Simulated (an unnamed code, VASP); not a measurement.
## Ge5F2 (armchair Ge ribbon N=5 F edges) in two plane-wave programs

Wanted: the spread between two codes on one cell, functional and k mesh. Of the first pair: The structure shown is the start of the unnamed-code relaxation below; VASP solves that cell, so the two are compared at the walk's first step.

Main program and level: unnamed code; plane waves, with VASP 6.6.1 beside it; PBE.

**1. Starting point**

The cell holds 14 atoms: 10 Ge and 4 F. Cell: a = 18.241 Å, b = 7.670 Å, c = 7.080 Å, α = 90.0°, β = 90.0°, γ = 90.0°. Vacuum lies along a and b. The structure's axis is c.

**2. The unnamed code: relaxation, PBE**

The unnamed code runs on its default PAW (the set named soft_2) files.

The two programs are compared at the cell with which this relaxation starts, whose forces are those of its first step.

input.yaml

```yaml
crystal:
  lattice:
    - [18.241, 0.0, 0.0]
    - [0.0, 7.67, 0.0]
    - [0.0, 0.0, 7.08]
  atoms:
    - { symbol: Ge, position: [0.275909488, 0.543676662, 0.0] }
    - { symbol: Ge, position: [0.500000267, 0.543676662, 0.0] }
    - { symbol: Ge, position: [0.724091046, 0.543676662, 0.0] }
    - { symbol: Ge, position: [0.275909488, 0.456323338, 0.333333333] }
    - { symbol: Ge, position: [0.500000267, 0.456323338, 0.333333333] }
    - { symbol: Ge, position: [0.724091046, 0.456323338, 0.333333333] }
    - { symbol: F, position: [0.191875445, 0.456323338, 0.458333333] }
    - { symbol: F, position: [0.808125089, 0.456323338, 0.458333333] }
    - { symbol: Ge, position: [0.387954877, 0.543676662, 0.5] }
    - { symbol: Ge, position: [0.612045657, 0.543676662, 0.5] }
    - { symbol: Ge, position: [0.387954877, 0.456323338, 0.833333333] }
    - { symbol: Ge, position: [0.612045657, 0.456323338, 0.833333333] }
    - { symbol: F, position: [0.191875445, 0.543676662, 0.875] }
    - { symbol: F, position: [0.808125089, 0.543676662, 0.875] }
kpoints:
  mp_grid: { grid: [1, 1, 12] }
scf:
  occupations: { method: fermi_dirac, width: 0.05 }
hamiltonian:
  xc: pbe
relax:
  cell: { fix: [a, b, alpha, beta, gamma] }
  max_steps: 60
```

Run with:

```sh
$ dft run input.yaml --threads 8 --pin off --max-ram 16384MiB --backend cpu --events-out ev --progress --plain --runs-dir out
```

Numbers of over 12 decimals in the logs are rounded to 6 here.

The log of the run:

```text
Engine: dft, x86_64-unknown-linux-gnu
Pseudopotentials: kind: paw
Pseudopotential: Ge, paw, valence charge 14, recommended cutoff 420 eV (normal), Ge.paw
Pseudopotential: F, paw, valence charge 7, recommended cutoff 420 eV (normal), F.paw
Functional definition: PBE
  parameter kappa = 0.804
  parameter beta = 0.066725
  exchange = pbe_x(kappa = kappa, mu = beta*pi^2/3)
  correlation = pbe_c(beta = beta)
Crystal: 14 atoms, lattice volume = 990.552 Å³
Basis set: ecut = 420 eV, 19391 PW (Γ), exchange–correlation on 250×108×96 points (8 copies of the dense FFT grid, shifted against one another)
Bands: 101, of which v1, the nominal top of the filled ones, is band 84 counted from 1 (83 counted from 0)
Symmetry: 4 space group operations
Space group: P2/m (ITA 10), of the structure as read, at distance tolerance 1.0e-4 Å
k-points: 7 of 12
Non-local potential: Ge, projectors of the file, l = 0: 2, l = 1: 2, l = 2: 3, l = 3: 1
Non-local potential: F, projectors of the file, l = 0: 2, l = 1: 2, l = 2: 1
PAW form: soft (Blöchl's): semilocal exchange-correlation on the pseudo side does not see the compensation charge
PAW one-centre angular grid: Ge, 590 points (default); XC on 64 Gauss nodes
PAW one-centre angular grid: F, 110 points (default); XC on 64 Gauss nodes
Initial density: superposition of atomic densities (neutral atoms: chi_scale 0, normalization atom), corrected by the library's trained network
Initial wavefunctions: pseudopotential atomic-orbital guess
Functional: x = pbe(κ = 0.804, μ = 0.219515), c = pbe(β = 0.066725)
SCF iter   1: F=—  HF=-46177.395828 eV  |F-HF|=—  |Δ(HF+E_count)|=         —  Δρ=2.34e-3  dr2=7.62e-2  ethr=1.77e-3  ⟨swp⟩=6.6  Hψ=2688  notcnv=0  defer=14
preconditioner: auto → LDOS  [insulator: Δε(μ)=0.239 eV  Ē_g=7.854 eV  σ=0.050 eV  W_gap=0.53  n_scr=146 (ndim 8)  ℏωp=9.1 eV  f_vac=0.631  D(μ)=2.32/eV (n_scr^D=2)  ε∞_Penn≈2.4  β→1.0]
SCF iter   2: F=—  HF=-46177.405485 eV  |F-HF|=—  |Δ(HF+E_count)|=   9.66e-3  Δρ=1.33e-3  dr2=3.64e-2  ethr=4.54e-5  ⟨swp⟩=3.0  Hψ=1551  notcnv=0  defer=42
SCF iter   3: F=—  HF=-46177.395595 eV  |F-HF|=—  |Δ(HF+E_count)|=   9.89e-3  Δρ=2.51e-4  dr2=2.89e-3  ethr=2.17e-5  ⟨swp⟩=2.3  Hψ=1285  notcnv=0  defer=42
SCF iter   4: F=—  HF=-46177.395477 eV  |F-HF|=—  |Δ(HF+E_count)|=   1.18e-4  Δρ=9.38e-5  dr2=2.58e-4  ethr=1.72e-6  ⟨swp⟩=2.0  Hψ=843  notcnv=0  defer=42
SCF iter   5: F=—  HF=-46177.395492 eV  |F-HF|=—  |Δ(HF+E_count)|=   1.46e-5  Δρ=2.30e-5  dr2=7.47e-6  ethr=1.54e-7  ⟨swp⟩=2.0  Hψ=856  notcnv=0  defer=42
SCF iter   6: F=—  HF=-46177.395525 eV  |F-HF|=—  |Δ(HF+E_count)|=   3.24e-5  Δρ=9.62e-6  dr2=1.12e-6  ethr=4.45e-9  ⟨swp⟩=2.0  Hψ=1161  notcnv=0  defer=42
SCF iter   7: F=-46177.395525 eV  HF=-46177.395525 eV  |F-HF|=3.45e-7  |Δ(HF+E_count)|=   3.53e-7  Δρ=2.51e-6  dr2=5.77e-8  ethr=5.95e-11  ⟨swp⟩=3.0  Hψ=3008  notcnv=0
SCF 1 converged in 7 iterations: F = -46177.395525 eV  dr2 = 5.77e-8
  greatest PAW one-centre occupation: 0.999 electrons in one spin orbital (limit 2), on the Ge atom at site 3 (counted from 0), in its partial waves of l = 2
relax step   1: F+E_penalty+E_count = -46177.39552521 eV  Δ(F+E_penalty+E_count) = +0.000e0 eV  max|allowed force component| = 8.770e-1 eV/Å  Δτ_max = 0.0000 Å  P = -0.152 GPa  Ω = 990.552 Å³  fix = [a, b, alpha, beta, gamma]  reactions: a -0.831, b +0.524 GPa; alpha -0.087 GPa/rad  (7 SCF iters, dr2 threshold 1.00e-7 eV, accepted)
[...]
relax step  10: F+E_penalty+E_count = -46178.03051163 eV  Δ(F+E_penalty+E_count) = -5.105e-4 eV  max|allowed force component| = 7.370e-3 eV/Å  Δτ_max = 0.0118 Å  P = +0.082 GPa  Ω = 992.968 Å³  energy of the carried Pulay correction = -8.480e-4 eV  fix = [a, b, alpha, beta, gamma]  reactions: a +0.005, b +0.257 GPa; alpha -0.010 GPa/rad  (9 SCF iters, accepted)
[...]
relax step  11: F+E_penalty+E_count = -46178.03090797 eV  Δ(F+E_penalty+E_count) = -3.963e-4 eV  max|allowed force component| = 3.273e-3 eV/Å  Δτ_max = 0.0136 Å  P = +0.087 GPa  Ω = 992.094 Å³  energy of the carried Pulay correction = -5.414e-4 eV  fix = [a, b, alpha, beta, gamma]  reactions: a +0.006, b +0.259 GPa; alpha -0.008 GPa/rad  (9 SCF iters, accepted)
[...]
relax step  12: F+E_penalty+E_count = -46178.03143641 eV  Δ(F+E_penalty+E_count) = -5.284e-4 eV  max|allowed force component| = 3.275e-3 eV/Å  Δτ_max = 0.0000 Å  P = +0.088 GPa  Ω = 992.094 Å³  fix = [a, b, alpha, beta, gamma]  reactions: a -0.000, b +0.264 GPa; alpha -0.008 GPa/rad  stress off target by 8.84e-4 GPa on what of the cell is left free  SCF on the basis re-selected at this cell (its energy is not comparable with the rows above)  (7 SCF iters)
basis re-selected at this cell: Δ(F+E_penalty+E_count) = -5.284e-4 eV, ΔP = +0.001 GPa vs the last step (what re-selecting the basis moved, of the pressure what is left beyond the Pulay correction that the steps carried, after the strain that the cell walked since its last selection, with what the two solves' SCF thresholds leave and, on support functions, any second-order correction that the steps lacked; it is no m [...]
SCF converged after 7 iterations
Free energy (F): -46178.031436 eV
Harris-Foulkes:  -46178.031436 eV  (|F-HF|=2.18e-11)
Internal energy: -46178.020087 eV  (E = F + TS)
E sigma→0 (E₀):  -46178.025761 eV
Entropy (-TS):   -0.011350 eV (-0.811 meV/atom)
Fermi energy:    -1.843439 eV
--- Per-component energies (eV) ---
  E_band       = -3237.029730
  E_kinetic    = 1918.689826
  E_local      = -63324.958693  (includes V_loc(G=0)·N_el)
  E_nonlocal   = 4464.095130
  E_hartree    = 29051.837993
  E_xc         = -1062.713309
  E_vxc        = -1037.413308  (∫ρ·V_xc dr)
  E_paw        = -20983.020672  (= ΣΔE_a)
  E_vpaw       = -3361.129647  (= ΣTr[D̂ρ^β])
  E_aug_tail   = 0.011310  (compensation charges beyond the density's cutoff)
  E_ewald      = 3758.038328
  E_smearing   = -0.011350  (= −TS)
  E_closure    = -0.000000  (closes the sum)
  Σ components = -46178.031436   (vs F -46178.031436, Δ=0.00e0)
--- Forces (eV/Å), atoms counted from 1 ---
  atom   1  Ge    -0.00232555     0.00010591    -0.00327450
  atom   2  Ge    -0.00000000    -0.00188604     0.00055072
  atom   3  Ge     0.00232555     0.00010591    -0.00327450
  atom   4  Ge    -0.00232555    -0.00010591     0.00327450
  atom   5  Ge     0.00000000     0.00188604    -0.00055072
  atom   6  Ge     0.00232555    -0.00010591     0.00327450
  atom   7  F      0.00225407    -0.00028472    -0.00171513
  atom   8  F     -0.00225407    -0.00028472    -0.00171513
  atom   9  Ge     0.00052788    -0.00109730     0.00177891
  atom  10  Ge    -0.00052788    -0.00109730     0.00177891
  atom  11  Ge     0.00052788     0.00109730    -0.00177891
  atom  12  Ge    -0.00052788     0.00109730    -0.00177891
  atom  13  F      0.00225407     0.00028472     0.00171513
  atom  14  F     -0.00225407     0.00028472     0.00171513
  max |Σ_I F_I| component: 4.34e-19 eV/Å
--- Stress (GPa, compression-positive) ---
       -0.000130       0.000000       0.000000
        0.000000       0.264487       0.007911
        0.000000       0.007911      -0.000884
  P = ⅓ Tr σ = 0.0878 GPa (0.878 kbar)
--- Relaxed structure (11 steps of the walk, 10 accepted, 1 SCFs on fresh bases) ---
  F+E_penalty+E_count = -46178.03143641 eV   max|allowed force component| = 3.275e-3 eV/Å   (the final SCF, on the basis selected at the relaxed cell)
  cell:  # Å, volume = 992.0938 Å³
    - [18.241, 0, 0]
    - [0, 7.67, 0]
    - [0, 0, 7.091020]
  atoms:
    - { symbol: Ge, position: [0.285869, 0.577997, 0.012538] }
    - { symbol: Ge, position: [0.500000267, 0.539330, -0.000672084] }
    - { symbol: Ge, position: [0.714131, 0.577997, 0.012538] }
    - { symbol: Ge, position: [0.285869, 0.422003, 0.320795] }
    - { symbol: Ge, position: [0.500000267, 0.460670, 0.334005] }
    - { symbol: Ge, position: [0.714131, 0.422003, 0.320795] }
    - { symbol: F, position: [0.203498, 0.445149, 0.450122] }
    - { symbol: F, position: [0.796503, 0.445149, 0.450122] }
    - { symbol: Ge, position: [0.389506, 0.546033, 0.501942] }
    - { symbol: Ge, position: [0.610494, 0.546033, 0.501942] }
    - { symbol: Ge, position: [0.389506, 0.453967, 0.831391] }
    - { symbol: Ge, position: [0.610494, 0.453967, 0.831391] }
    - { symbol: F, position: [0.203498, 0.554851, 0.883211] }
    - { symbol: F, position: [0.796503, 0.554851, 0.883211] }
```

It took 33 s on 8 threads of Intel Xeon 6975P-C (Granite Rapids), shared host; peak memory 3.2 GiB.

**3. VASP: single point, PBE, start cell, pair 1**

The same cell, functional, mesh and smearing now go to VASP, with its own data sets.

Lines of VASP's logs that name or quote its potential files are left out.

INCAR

```
SYSTEM = Ge5F2
PREC = Accurate
ENCUT = 520
EDIFF = 1E-06
NELM = 120
ISMEAR = -1
SIGMA = 0.05
LREAL = .FALSE.
ALGO = Normal
GGA = PE
NBANDS = 104
LORBIT = 11
LWAVE = .FALSE.
LCHARG = .FALSE.
ISIF = 2
LASPH = .TRUE.
GGA_COMPAT = .FALSE.
KPAR = 4
```

POSCAR

```
Ge5F2
1.0
   18.2410000000      0.0000000000      0.0000000000
    0.0000000000      7.6700000000      0.0000000000
    0.0000000000      0.0000000000      7.0800000000
Ge F
10 4
Direct
    0.2759092155      0.5436766623      1.0000000000
    0.5000000000      0.5436766623      1.0000000000
    0.7240907845      0.5436766623      1.0000000000
    0.2759092155      0.4563233377      0.3333333333
    0.5000000000      0.4563233377      0.3333333333
    0.7240907845      0.4563233377      0.3333333333
    0.3879546077      0.5436766623      0.5000000000
    0.6120453922      0.5436766623      0.5000000000
    0.3879546077      0.4563233377      0.8333333333
    0.6120453922      0.4563233377      0.8333333333
    0.1918751713      0.4563233377      0.4583333333
    0.8081248287      0.4563233377      0.4583333333
    0.1918751713      0.5436766623      0.8750000000
    0.8081248287      0.5436766623      0.8750000000
```

KPOINTS

```
Automatic mesh
0
Gamma
1 1 12
0 0 0
```

Potentials, in the order of the species: Ge_d and F (PBE family, release 64).

Run with:

```sh
$ mpirun -np 4 vasp_std
```

The log of the run:

```text
[banner, memory and clock lines left out]
running    4 mpi-ranks, on    1 nodes
 distrk:  each k-point on    1 cores,    4 groups
 distr:  one band on    1 cores,    1 groups

 POSCAR found type information on POSCAR GeF
 POSCAR found :  2 types and      14 ions
 LDA part: xc-table for (Slater+PW92), standard interpolation
 POSCAR, INCAR and KPOINTS ok, starting setup
 FFT: planning ... GRIDC
 FFT: planning ... GRID_SOFT
 FFT: planning ... GRID
 WAVECAR not read
 entering main loop
       N       E                     dE             d eps       ncg     rms          rms(c)
DAV:   1     0.200718178440E+04    0.20072E+04   -0.78633E+04  1864   0.235E+03
DAV:   2     0.381391601597E+03   -0.16258E+04   -0.15643E+04  1816   0.624E+02
DAV:   3    -0.196301977065E+02   -0.40102E+03   -0.39327E+03  2096   0.231E+02
DAV:   4    -0.599637657205E+02   -0.40334E+02   -0.39881E+02  1624   0.816E+01
DAV:   5    -0.615162393068E+02   -0.15525E+01   -0.15490E+01  1960   0.175E+01    0.121E+01
DAV:   6    -0.576525950132E+02    0.38636E+01   -0.10966E+01  2112   0.362E+01    0.540E+00
DAV:   7    -0.577249253906E+02   -0.72330E-01   -0.33484E+00  1664   0.605E+00    0.359E+00
DAV:   8    -0.576243522655E+02    0.10057E+00   -0.89099E-01  1872   0.801E+00    0.154E+00
DAV:   9    -0.575434403521E+02    0.80912E-01   -0.30587E-01  1936   0.618E+00    0.348E-01
DAV:  10    -0.575556363164E+02   -0.12196E-01   -0.81883E-02  1592   0.187E+00    0.249E-01
DAV:  11    -0.575612405484E+02   -0.56042E-02   -0.18643E-02  1544   0.120E+00    0.147E-01
DAV:  12    -0.575617019144E+02   -0.46137E-03   -0.30440E-03  1800   0.845E-01    0.596E-02
DAV:  13    -0.575624885300E+02   -0.78662E-03   -0.18602E-03  1552   0.410E-01    0.434E-02
DAV:  14    -0.575635814947E+02   -0.10930E-02   -0.84079E-04  1592   0.435E-01    0.266E-02
DAV:  15    -0.575642265470E+02   -0.64505E-03   -0.36608E-04  1792   0.217E-01    0.131E-02
DAV:  16    -0.575644218002E+02   -0.19525E-03   -0.26478E-04  1928   0.993E-02    0.156E-02
DAV:  17    -0.575645302199E+02   -0.10842E-03   -0.43719E-05  1824   0.922E-02    0.469E-03
DAV:  18    -0.575646508495E+02   -0.12063E-03   -0.22222E-05  1496   0.297E-02    0.528E-03
DAV:  19    -0.575647138543E+02   -0.63005E-04   -0.11969E-05  1536   0.253E-02    0.275E-03
DAV:  20    -0.575647266583E+02   -0.12804E-04   -0.27582E-06  1304   0.686E-03    0.830E-04
DAV:  21    -0.575647329263E+02   -0.62680E-05   -0.78134E-07  1056   0.435E-03    0.994E-04
DAV:  22    -0.575647347337E+02   -0.18074E-05   -0.19169E-07  1064   0.236E-03    0.486E-04
DAV:  23    -0.575647365469E+02   -0.18132E-05   -0.24225E-07  1016   0.216E-03    0.268E-04
DAV:  24    -0.575647369403E+02   -0.39339E-06   -0.63632E-08  1016   0.160E-03
   1 F= -.57564737E+02 E0= -.57555177E+02  d E =-.191209E-01
```

Parts of OUTCAR (step 3):

```text
ion  position               nearest neighbor table
   1  0.276  0.544  0.000-  13 1.77   4 2.45   9 2.45
   2  0.500  0.544  0.000-   5 2.45  10 2.45   9 2.45
   3  0.724  0.544  0.000-  14 1.77   6 2.45  10 2.45
   4  0.276  0.456  0.333-  11 1.77   1 2.45   7 2.45
   5  0.500  0.456  0.333-   2 2.45   8 2.45   7 2.45
   6  0.724  0.456  0.333-  12 1.77   3 2.45   8 2.45
   7  0.388  0.544  0.500-   9 2.45   4 2.45   5 2.45
   8  0.612  0.544  0.500-  10 2.45   5 2.45   6 2.45
   9  0.388  0.456  0.833-   7 2.45   1 2.45   2 2.45
  10  0.612  0.456  0.833-   8 2.45   2 2.45   3 2.45
  11  0.192  0.456  0.458-   4 1.77
  12  0.808  0.456  0.458-   6 1.77
  13  0.192  0.544  0.875-   1 1.77
  14  0.808  0.544  0.875-   3 1.77

  LATTYP: Found a simple orthorhombic cell.
 ALAT       =     7.0800000000
 B/A-ratio  =     1.0833333333
 C/A-ratio  =     2.5764124294

 Subroutine GETGRP returns: Found  4 space group operations
 (whereof  2 operations were pure point group operations)

The static configuration has the point symmetry C_1h.
 The point group associated with its full space group is C_2h.

 Found      7 irreducible k-points:

   k-points           NKPTS =      7   k-points in BZ     NKDIM =      7   number of bands    NBANDS=    104

   dimension x,y,z NGX =   140 NGY =   60 NGZ =   54
   dimension x,y,z NGXF=   280 NGYF=  120 NGZF=  108

   ENCUT  =  520.0 eV  38.22 Ry    6.18 a.u.  33.92 14.26 13.16*2*pi/ulx,y,z

   NELECT =     168.0000    total number of electrons

 k-points in reciprocal lattice and weights: Automatic mesh
   0.00000000  0.00000000  0.00000000       0.083
   0.00000000  0.00000000  0.08333333       0.167
   0.00000000  0.00000000  0.16666667       0.167
   0.00000000  0.00000000  0.25000000       0.167
   0.00000000  0.00000000  0.33333333       0.167
   0.00000000  0.00000000  0.41666667       0.167
   0.00000000  0.00000000  0.50000000       0.083

 average (electrostatic) potential at core
       1 -82.3223       2 -81.8111       3 -82.3223       4 -82.3223       5 -81.8111
       6 -82.3223       7 -81.8293       8 -81.8293       9 -81.8293      10 -81.8293
      11 -82.6949      12 -82.6949      13 -82.6949      14 -82.6949

 E-fermi :  -2.4600

 k-point     1 :       0.0000    0.0000    0.0000
  band No.  band energies     occupation
    ...
     81      -3.8537      2.00000
     82      -3.3489      2.00000
     83      -3.3391      2.00000
     84      -2.4450      0.85128
     85      -2.4314      0.72133
     86      -2.3782      0.32578
     87      -1.9861      0.00015
     88      -1.2388      0.00000
     89      -1.0369      0.00000
     90      -0.4940      0.00000
    ...

 k-point     2 :       0.0000    0.0000    0.0833
  band No.  band energies     occupation
    ...
     80      -4.1985      2.00000
     81      -3.9940      2.00000
     82      -3.4344      2.00000
     83      -3.3267      2.00000
     84      -2.6692      1.96998
     85      -2.2992      0.07710
     86      -2.1424      0.00348
     87      -1.9157      0.00004
     88      -1.2556      0.00000
     89      -0.9953      0.00000
    ...

 k-point     3 :       0.0000    0.0000    0.1667
  band No.  band energies     occupation
    ...
     80      -4.2716      2.00000
     81      -4.1497      2.00000
     82      -3.6344      2.00000
     83      -3.3076      2.00000
     84      -2.9269      1.99982
     85      -2.0166      0.00028
     86      -1.8914      0.00002
     87      -1.7211      0.00000
     88      -1.2950      0.00000
     89      -0.8975      0.00000
    ...

  Total       -4.9029455      3.0222286     -0.9673039      0.0000000      0.5451366      0.0000000
  in kB       -7.9303141      4.8883313     -1.5645746      0.0000000      0.8817363      0.0000000
  external PRESSURE =      -1.5355191 kB  Pullay stress =       0.0000000 kB

  energy-cutoff  :      520.00
  volume of cell :      990.55
      direct lattice vectors                 reciprocal lattice vectors
    18.241000000  0.000000000  0.000000000     0.054821556  0.000000000  0.000000000
     0.000000000  7.670000000  0.000000000     0.000000000  0.130378096  0.000000000
     0.000000000  0.000000000  7.080000000     0.000000000  0.000000000  0.141242938

 POSITION                                       TOTAL-FORCE (eV/Angst)
 -----------------------------------------------------------------------------------
      5.03286      4.17000      0.00000         0.147196      0.875215      0.168113
      9.12050      4.17000      0.00000        -0.000000      0.302239      0.138527
     13.20814      4.17000      0.00000        -0.147196      0.875215      0.168113
      5.03286      3.50000      2.36000         0.147196     -0.875215     -0.168113
      9.12050      3.50000      2.36000        -0.000000     -0.302239     -0.138527
     13.20814      3.50000      2.36000        -0.147196     -0.875215     -0.168113
      7.07668      4.17000      3.54000         0.051100      0.540501      0.133587
     11.16432      4.17000      3.54000        -0.051100      0.540501      0.133587
      7.07668      3.50000      5.90000         0.051100     -0.540501     -0.133587
     11.16432      3.50000      5.90000        -0.051100     -0.540501     -0.133587
      3.49999      3.50000      3.24500         0.080894      0.251256     -0.021285
     14.74101      3.50000      3.24500        -0.080894      0.251256     -0.021285
      3.49999      4.17000      6.19500         0.080894     -0.251256      0.021285
     14.74101      4.17000      6.19500        -0.080894     -0.251256      0.021285
 -----------------------------------------------------------------------------------
    total drift:                                0.000002     -0.000000      0.000000

  FREE ENERGIE OF THE ION-ELECTRON SYSTEM (eV)
  ---------------------------------------------------
  free  energy   TOTEN  =       -57.5647369403 eV

  energy  without entropy=      -57.5456160611  energy(sigma->0) =      -57.55517650

 total charge
# of ion       s       p       d       tot
------------------------------------------
    1        1.181   1.043  10.091  12.315
    2        1.184   1.111  10.000  12.295
    3        1.181   1.043  10.091  12.315
    4        1.181   1.043  10.091  12.315
    5        1.184   1.111  10.000  12.295
    6        1.181   1.043  10.091  12.315
    7        1.187   1.115   9.999  12.302
    8        1.187   1.115   9.999  12.302
    9        1.187   1.115   9.999  12.302
   10        1.187   1.115   9.999  12.302
   11        1.749   4.304   0.000   6.053
   12        1.749   4.304   0.000   6.053
   13        1.749   4.304   0.000   6.053
   14        1.749   4.304   0.000   6.053
--------------------------------------------------
tot         18.835  28.069 100.363 147.267

[... 3 further parts left out ...]
```

[end of part 1 of 2]

[Lines on the potential files, build, host, timing and source positions are cut from VASP's logs without a mark.]

[Logs are printed without paths, hosts, clocks, repeated set-up lines and the standing remarks that a program may print on its own settings, such as how far it seeks lower states.]

[Hosts, paths, dates, database ids (printed as entryN), source tags and the programs' standing remarks are cut or masked in the printed files.]

[VASP runs that did not converge can be left out without a line of their own.]
